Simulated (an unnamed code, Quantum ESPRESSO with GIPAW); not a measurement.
# Solid-state NMR of LiScF4 by GIPAW, part 2 of 2

The task is to compute NMR shifts of LiScF4 site by site and to simulate its spectra.

Quantum ESPRESSO with GIPAW; PBEsol.

So far. Step 3 (Magnetic response): An axis of order three or more runs through Sc and Li, so two principal values coincide and the skew is ±1. In this run the largest span is that of F (site symmetry 1), with principal values 64.9, 121.4 and 223.7 ppm.

**4. Electric field gradients**

Level of this step: DFT, PBEsol, plane-wave PAW, default files, scalar-relativistic, field gradients (unnamed code).

7Li and 45Sc have a quadrupole moment, which couples to the field gradient and broadens the lines. The gradient is a property of the ground-state density and needs no response; it is taken from a second code that counts the whole PAW charge. C_Q = eQV_zz/h, with Q = -0.0401 barn for 7Li, -0.22 barn for 45Sc.

This step: DFT, PBEsol, plane-wave PAW, default files (PAW set soft_2), scalar-relativistic, field gradients (unnamed code), on the same atoms.

Contents of input.yaml:

```yaml
crystal:
  lattice:
    - [-2.4903, 2.4903, 5.0375]
    - [2.4903, -2.4903, 5.0375]
    - [2.4903, 2.4903, -5.0375]
  atoms:
    - { symbol: Sc, position: [0.5, 0.5, 0.0] }
    - { symbol: Sc, position: [0.25, 0.75, 0.5] }
    - { symbol: F, position: [0.1186713522, 0.5082035974, 0.9669078946] }
    - { symbol: F, position: [0.9017634575, 0.3686713522, 0.1104677548] }
    - { symbol: F, position: [0.5412957027, 0.1517634575, 0.0330921054] }
    - { symbol: F, position: [0.2582035974, 0.7912957027, 0.8895322452] }
    - { symbol: F, position: [0.6313286478, 0.7417964026, 0.5330921054] }
    - { symbol: F, position: [0.8482365425, 0.8813286478, 0.3895322452] }
    - { symbol: F, position: [0.2087042973, 0.0982365425, 0.4669078946] }
    - { symbol: F, position: [0.4917964026, 0.4587042973, 0.6104677548] }
    - { symbol: Li, position: [0.0, 0.0, 0.0] }
    - { symbol: Li, position: [0.75, 0.25, 0.5] }
kpoints:
  mp_grid: { grid: [5, 5, 5] }
scf:
  occupations: { method: fixed }
hamiltonian:
  xc: pbesol
  pseudopotentials: { kind: paw, frozen_core: stored }
output:
  forces: false
  stress: false
  efg: { quadrupole_moments_barn: { Sc: -0.22, Li: -0.0401 } }
  write_density: true
  write_potential: true
  elf: true
  volumetric_format: npy
```

Started as:

```console
$ dft run input.yaml --threads 4 --pin off --max-ram 8192MiB --backend cpu --events-out ev --progress --plain --runs-dir out
```

The program printed:

```text
[... set-up, SCF cycles and energies left out ...]
--- PAW observables at the nuclei: V_zz in 10²¹ V/m², potentials from the cell's mean, atoms counted from 1 ---
  atom   1  Sc V_zz =    +0.303461   η = 0.0000   by run symmetry: allowed   C_q = -1.6143 MHz
  atom   2  Sc V_zz =    +0.303461   η = 0.0000   by run symmetry: allowed   C_q = -1.6143 MHz
  atom   3  F  V_zz =    -4.487577   η = 0.9095   by run symmetry: allowed
  atom   4  F  V_zz =    -4.487577   η = 0.9095   by run symmetry: allowed
  atom   5  F  V_zz =    -4.487577   η = 0.9095   by run symmetry: allowed
  atom   6  F  V_zz =    -4.487577   η = 0.9095   by run symmetry: allowed
  atom   7  F  V_zz =    -4.487577   η = 0.9095   by run symmetry: allowed
  atom   8  F  V_zz =    -4.487577   η = 0.9095   by run symmetry: allowed
  atom   9  F  V_zz =    -4.487577   η = 0.9095   by run symmetry: allowed
  atom  10  F  V_zz =    -4.487577   η = 0.9095   by run symmetry: allowed
  atom  11  Li V_zz =    +0.145533   η = 0.0000   by run symmetry: allowed   C_q = -0.1411 MHz
  atom  12  Li V_zz =    +0.145533   η = 0.0000   by run symmetry: allowed   C_q = -0.1411 MHz
--- Band table (eV; the first three rows and the last of 21) ---
  k-point 0: bands = ["-43.2372", "-43.2127", "-36.9855", "-36.9821", "-22.2461", "-22.1499", "-22.1499", "-22.0671", "-22.0671", "-21.8664", "-17.5374", "-16.6883", "-16.5436", "-16.5436", "-16.5090", "-16.5090", "-16.5072", "-16.4277", "-0.2199", "-0.2115", "-0.0417", "0.0948", "0.0948", "0.1100", "0.2829", "0.7167", "0.9293", "0.9293", "1.2696", "1.2696", "1.9228", "2.0439", "2.0960", "2.0965", "2.2201", "2.2201", "2.3434", "2.3434", "2.7444", "2.7444", "2.8639", "2.9806", "9.4321", "9.4398", "9.7925", "10.2041", "10.2041", "10.2108", "10.4813", "10.8787", "10.8787", "11.4320", "11.5752", "15.4103"]
  k-point 1: bands = ["-43.2348", "-43.2150", "-36.9852", "-36.9825", "-22.2602", "-22.1774", "-22.1441", "-22.0796", "-22.0255", "-21.8679", "-17.4132", "-16.7576", "-16.6024", "-16.5821", "-16.5194", "-16.4946", "-16.4744", "-16.4281", "-0.3200", "-0.0773", "-0.0381", "0.1830", "0.2562", "0.3262", "0.3349", "0.4967", "0.9414", "1.0209", "1.2785", "1.5154", "1.7900", "1.8625", "1.9844", "2.0554", "2.2104", "2.2623", "2.3677", "2.4070", "2.4382", "2.6543", "2.8807", "2.8943", "9.3987", "9.4322", "9.7418", "9.9703", "10.2419", "10.4364", "10.5100", "10.7946", "10.9598", "11.4260", "12.3317", "15.4785"]
  k-point 2: bands = ["-43.2286", "-43.2210", "-36.9843", "-36.9833", "-22.2635", "-22.2302", "-22.1295", "-22.1064", "-21.9492", "-21.8907", "-17.1077", "-16.8294", "-16.7271", "-16.7112", "-16.5138", "-16.4933", "-16.4617", "-16.4357", "-0.3361", "-0.0914", "0.0361", "0.2628", "0.3862", "0.4859", "0.6352", "0.6622", "0.8641", "1.1083", "1.2855", "1.4463", "1.6531", "1.6634", "2.0040", "2.0350", "2.0976", "2.1735", "2.2592", "2.3736", "2.4542", "2.5173", "2.8219", "2.8488", "9.3485", "9.3807", "9.6972", "9.7860", "10.3143", "10.3475", "10.6995", "10.7153", "11.1352", "11.2821", "14.0692", "15.1486"]
  k-point 20: bands = ["-43.2261", "-43.2237", "-36.9840", "-36.9837", "-22.2635", "-22.2467", "-22.0916", "-22.0669", "-21.9626", "-21.9333", "-17.0502", "-16.9799", "-16.6316", "-16.6067", "-16.5587", "-16.5230", "-16.5001", "-16.4254", "-0.4356", "-0.2955", "-0.1301", "-0.0128", "0.5429", "0.6014", "0.6122", "0.7133", "0.9153", "0.9934", "1.2810", "1.3182", "1.5245", "1.6880", "1.8915", "2.0826", "2.2203", "2.2531", "2.3946", "2.4820", "2.5901", "2.6543", "2.9476", "2.9543", "9.3295", "9.3436", "9.9491", "9.9758", "10.4660", "10.4767", "10.5624", "10.6188", "11.1254", "11.1410", "13.6121", "13.6495"]

[the lines on potentials at the nuclei are left out]
```

It took 4.5 s on 4 threads of Arm Neoverse N1, shared host; peak memory 0.54 GiB; 15 s of CPU time.

Among nuclei of half-integer spin the second-order effect is largest for 45Sc on Sc (spin 7/2, C_Q -1.61 MHz): at 9.4 T it moves the centre of gravity of the MAS line by -0.70 ppm from δ_iso, and by a quarter of that at twice the field, by δ_Q = −(3/40)(C_Q/ν0)²(1 + η²/3)[I(I+1) − 3/4]/[I²(2I−1)²] × 10⁶ ppm with ν0 = 97.4 MHz.

**5. Sites, surroundings and shifts**

Spectra are read against a reference compound, and shifts rise as shieldings fall. A slope other than one corrects for the functional's tendency to overstate or understate differences of shielding. For ¹H and ⁷Li, with little paramagnetic shielding, slope and scatter come mostly from geometry, vibration and the shape term.

To turn shieldings into shifts, lines fitted to measured solids are used. 19F bound to cations with low empty d or f shells (Ca, Sc, Ti, La and kin; for O also their heavier kin), which semilocal functionals deshield too much: δ = (44.2 − σ) / 1.409, zero at CFCl3, fitted to 5 measured values, from CaF2, LaF3 and ScF3, with a scatter of 5.3 ppm r.m.s., on σ without the shape term; 7Li: δ = (87.45 − σ), zero at aqueous Li+, fitted to 8 measured values, from Li2CO3, Li2O, Li2S, Li2Si2O5, LiBr, LiCl, LiF and LiPF6, with a scatter of 0.96 ppm r.m.s., with σ taken with the shape term of a sphere (6.4 ppm here). Kinds of site that fitted badly were split off after the misses were seen, so the scatter is that of the points kept.

Covalently bonded atoms count as neighbours within 1.18 times the sum of their radii. Otherwise a cation's neighbours lie within 1.2 times its shortest bond (1.3 for large cations, each anion's radius taken off where they differ), and an anion's are the cations that count it.

```tsv
site	atom no.	atoms in cell	surroundings	bonds (Å)	δ_iso (ppm)	C_Q (MHz)	η_Q
Sc	1	2	ScF8	2.08 to 2.20	-	-1.61	0.00
F	3	8	bound to LiSc2	1.87 to 2.20	-65.6	-	-
Li	11	2	LiF4	1.872	-0.57	-0.141	0.00
```

Simulated spectrum: 19F MAS at 30 kHz, 20 T (801.6 MHz), lines broadened by 2 ppm; rigid lattice, with dipolar and J couplings left out. Lines over 1.5 % of the strongest (ppm: area): 9.3: 0.04, -28.2: 0.27, -65.6: 1.00, -103.0: 0.21, -140.4: 0.06. Spinning sidebands lie 37.4 ppm apart.

Simulated spectrum, 7Li fast MAS, 14.1 T (233.3 MHz), central transition to second order, lines broadened by 0.5 ppm; rigid lattice, with dipolar and J couplings and satellite transitions left out: a single narrow line at -0.58 ppm.

**6. Result**

Each row names what was changed: another q tests the long-wave limit.

Changes of σ_iso (ppm) against the run above (PBEsol, cutoffs 60 and 410 Ry, mesh 4×4×4).

```tsv
run	f-sum miss	Sc	F	Li
q_gipaw 0.003	0.025	-0.0	-0.0	-0.00
```

**7. Summary of results**

| Property | Result |
| --- | --- |
| 19F shift | -65.6 ppm |
| 7Li shift | -0.57 ppm |
| 7Li size of C_Q | 0.141 MHz |
| 45Sc shielding without shape term | 832 ppm |
| 45Sc size of C_Q | 1.61 MHz |

**Reading.** 19F has one site (bound to LiSc2), with isotropic shift -65.6 ppm. 7Li has one site (LiF4), with isotropic shift -0.57 ppm and C_Q -0.14 MHz. A finer mesh and a higher cutoff were not carried through on these files. Semilocal functionals place the empty 3d states of Sc too low, which is known to deshield neighbouring F too much. This build of gipaw.x prints that it is not audited and that its numbers are no references by themselves. It also reports spline_ps as false although the input sets it; why was not traced. The field gradients use PAW files made for PBE.

[Banner, clock, file and message-heading lines were taken out of the pw.x and gipaw.x logs.]

[Logs are printed without paths, hosts, clocks, repeated set-up lines and the standing remarks that a program may print on its own settings, such as how far it seeks lower states.]

[Hosts, paths, dates, database ids (printed as entryN), source tags and the programs' standing remarks are cut or masked in the printed files.]

[Where no reference line passes its bar on scatter, no shift is given, so a measured shift of this compound may stand uncompared.]

[This study's Quantum ESPRESSO runs used a patched development version (8.0dev).]
